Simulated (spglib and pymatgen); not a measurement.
**EuNi5As3: a form to analyse**

```yaml
crystal:
  lattice:
    - [1.85679, -6.05001, 0.00000]
    - [1.85679, 6.05001, 0.00000]
    - [0.00000, 0.00000, 11.75344]
  atoms:
    - { symbol: Eu, position: [0.66326, 0.33674, 0.25000] }
    - { symbol: Eu, position: [0.33674, 0.66326, 0.75000] }
    - { symbol: Ni, position: [0.69345, 0.30655, 0.93348] }
    - { symbol: Ni, position: [0.30655, 0.69345, 0.06652] }
    - { symbol: Ni, position: [0.30655, 0.69345, 0.43348] }
    - { symbol: Ni, position: [0.69345, 0.30655, 0.56652] }
    - { symbol: Ni, position: [0.50000, 0.50000, 0.00000] }
    - { symbol: Ni, position: [0.50000, 0.50000, 0.50000] }
    - { symbol: Ni, position: [0.04896, 0.95104, 0.64446] }
    - { symbol: Ni, position: [0.95104, 0.04896, 0.35554] }
    - { symbol: Ni, position: [0.95104, 0.04896, 0.14446] }
    - { symbol: Ni, position: [0.04896, 0.95104, 0.85554] }
    - { symbol: As, position: [0.12109, 0.87891, 0.45716] }
    - { symbol: As, position: [0.87891, 0.12109, 0.54284] }
    - { symbol: As, position: [0.87891, 0.12109, 0.95716] }
    - { symbol: As, position: [0.12109, 0.87891, 0.04284] }
    - { symbol: As, position: [0.61503, 0.38497, 0.75000] }
    - { symbol: As, position: [0.38497, 0.61503, 0.25000] }
```

**Question.** Convert this structure to an XYZ file.

**Answer.** 
```xyz
18
Lattice="1.8568 -6.0500 0.0000 1.8568 6.0500 0.0000 0.0000 0.0000 11.7534" Properties=species:S:1:pos:R:3 pbc="T T T"
Eu     1.8568    -1.9754     2.9384
Eu     1.8568     1.9754     8.8151
Ni     1.8568    -2.3407    10.9716
Ni     1.8568     2.3407     0.7818
Ni     1.8568     2.3407     5.0949
Ni     1.8568    -2.3407     6.6586
Ni     1.8568     0.0000     0.0000
Ni     1.8568     0.0000     5.8767
Ni     1.8568     5.4576     7.5746
Ni     1.8568    -5.4576     4.1788
Ni     1.8568    -5.4576     1.6979
Ni     1.8568     5.4576    10.0555
As     1.8568     4.5848     5.3732
As     1.8568    -4.5848     6.3802
As     1.8568    -4.5848    11.2499
As     1.8568     4.5848     0.5035
As     1.8568    -1.3919     8.8151
As     1.8568     1.3919     2.9384
```

The structure is the DFT-relaxed one (GGA, GGA+U or r2SCAN) of Materials Project entry mp-16838. (spglib and pymatgen; tolerance 0.01 Å.)
